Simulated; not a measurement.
A model phase of PtS2 is cubic.

Simulated powder pattern, Cu Kα, λ = 1.54184 Å (kinematic, ideal powder, no thermal factors, no anomalous dispersion; the 18 strongest lines at most, above 1 %, up to 2θ = 90°):

```csv
2θ (°),I/Imax (%)
26.12,100
30.25,22
43.32,70
51.29,49
53.74,6.8
62.92,11
69.33,20
71.40,9.1
79.47,24
85.38,16
```

Index the lines and give the lattice centring and cell parameters.

With 1/d² = (h² + k² + l²)/a², the values of sin²θ stand in the ratios 3 : 4 : 8 : 11 : 12 : 16 : 19 : 20 : 24 : 27. Centring F, a = b = c = 5.9082 Å, α = β = γ = 90.00°. Lines: 26.12° (111), 30.25° (200), 43.32° (220), 51.29° (311), 53.74° (222), 62.92° (400), 69.33° (331), 71.40° (420), 79.47° (422), 85.38° (511)+(333). The structure behind the pattern has space group Fm-3m (No. 225); the lines alone need not fix it.

The structure was relaxed: HSE06, not spin-polarised, no dispersion term. The cell is a decorated prototype, which may or may not be a known phase. Worked out with spglib and pymatgen to 0.01 Å.
